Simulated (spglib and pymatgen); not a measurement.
**Ti$_{6}$Ga$_{16}$Ir$_{7}$ structure problem**

```yaml
crystal:
  lattice:
    - [0.00000, 6.10571, 6.10571]
    - [6.10571, 0.00000, 6.10571]
    - [6.10571, 6.10571, 0.00000]
  atoms:
    - { symbol: Ti, position: [0.69622, 0.69622, 0.30378] }
    - { symbol: Ti, position: [0.30378, 0.30378, 0.69622] }
    - { symbol: Ti, position: [0.30378, 0.69622, 0.69622] }
    - { symbol: Ti, position: [0.69622, 0.30378, 0.30378] }
    - { symbol: Ti, position: [0.69622, 0.30378, 0.69622] }
    - { symbol: Ti, position: [0.30378, 0.69622, 0.30378] }
    - { symbol: Ga, position: [0.87685, 0.87685, 0.36945] }
    - { symbol: Ga, position: [0.12315, 0.12315, 0.63055] }
    - { symbol: Ga, position: [0.12315, 0.63055, 0.12315] }
    - { symbol: Ga, position: [0.87685, 0.36945, 0.87685] }
    - { symbol: Ga, position: [0.87685, 0.87685, 0.87685] }
    - { symbol: Ga, position: [0.12315, 0.12315, 0.12315] }
    - { symbol: Ga, position: [0.63055, 0.12315, 0.12315] }
    - { symbol: Ga, position: [0.36945, 0.87685, 0.87685] }
    - { symbol: Ga, position: [0.64677, 0.64677, 0.05969] }
    - { symbol: Ga, position: [0.35323, 0.35323, 0.94031] }
    - { symbol: Ga, position: [0.35323, 0.94031, 0.35323] }
    - { symbol: Ga, position: [0.64677, 0.05969, 0.64677] }
    - { symbol: Ga, position: [0.64677, 0.64677, 0.64677] }
    - { symbol: Ga, position: [0.35323, 0.35323, 0.35323] }
    - { symbol: Ga, position: [0.94031, 0.35323, 0.35323] }
    - { symbol: Ga, position: [0.05969, 0.64677, 0.64677] }
    - { symbol: Ir, position: [0.00000, 0.00000, 0.00000] }
    - { symbol: Ir, position: [0.00000, 0.00000, 0.50000] }
    - { symbol: Ir, position: [0.50000, 0.50000, 0.00000] }
    - { symbol: Ir, position: [0.50000, 0.00000, 0.00000] }
    - { symbol: Ir, position: [0.00000, 0.50000, 0.50000] }
    - { symbol: Ir, position: [0.00000, 0.50000, 0.00000] }
    - { symbol: Ir, position: [0.50000, 0.00000, 0.50000] }
```

**Question.** Give it as an XYZ file.

**Answer.** 
```xyz
29
Lattice="0.0000 6.1057 6.1057 6.1057 0.0000 6.1057 6.1057 6.1057 0.0000" Properties=species:S:1:pos:R:3 pbc="T T T"
Ti     6.1057     6.1057     8.5018
Ti     6.1057     6.1057     3.7096
Ti     8.5018     6.1057     6.1057
Ti     3.7096     6.1057     6.1057
Ti     6.1057     8.5018     6.1057
Ti     6.1057     3.7096     6.1057
Ga     7.6095     7.6095    10.7076
Ga     4.6019     4.6019     1.5038
Ga     4.6019     1.5038     4.6019
Ga     7.6095    10.7076     7.6095
Ga    10.7076    10.7076    10.7076
Ga     1.5038     1.5038     1.5038
Ga     1.5038     4.6019     4.6019
Ga    10.7076     7.6095     7.6095
Ga     4.3134     4.3134     7.8980
Ga     7.8980     7.8980     4.3134
Ga     7.8980     4.3134     7.8980
Ga     4.3134     7.8980     4.3134
Ga     7.8980     7.8980     7.8980
Ga     4.3134     4.3134     4.3134
Ga     4.3134     7.8980     7.8980
Ga     7.8980     4.3134     4.3134
Ir     0.0000     0.0000     0.0000
Ir     3.0529     3.0529     0.0000
Ir     3.0529     3.0529     6.1057
Ir     0.0000     3.0529     3.0529
Ir     6.1057     3.0529     3.0529
Ir     3.0529     0.0000     3.0529
Ir     3.0529     6.1057     3.0529
```

Coordinates from mp-1193995 of the Materials Project (computed, not measured). Analysis: spglib and pymatgen, 0.01 Å.
